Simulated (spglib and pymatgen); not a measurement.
Space group C2 (No. 5); a = 8.6806 Å, b = 9.7811 Å, c = 6.8284 Å, α = 90.00°, β = 97.64°, γ = 90.00°

| atom | site | symmetry | x | y | z |
|---|---|---|---|---|---|
| Rb | 2b | 2 | 0.5000 | 0.6091 | 0.5000 |
| V | 2a | 2 | 0.0000 | 0.4984 | 0.0000 |
| P | 4c | 1 | 0.1991 | 0.8528 | 0.0788 |
| S | 2a | 2 | 0.0000 | 0.9835 | 0.0000 |
| S | 4c | 1 | 0.6371 | 0.1796 | 0.2108 |
| S | 4c | 1 | 0.1610 | 0.4722 | 0.7301 |
| S | 4c | 1 | 0.1866 | 0.3398 | 0.1642 |

Task: How many optical modes are there at Γ, of which symmetry, and which show in IR and Raman spectra?

Result: Point group 2, 11 atoms in the primitive cell, 33 modes. Γ = 15A + 18B. Acoustic: A + 2B. IR active: 14A + 16B. Raman active: 14A + 16B. Silent: none. (Labels as in phonopy's character tables, standard setting.)

Structure: Materials Project mp-9102, relaxed with DFT. (spglib and pymatgen; tolerance 0.01 Å.)
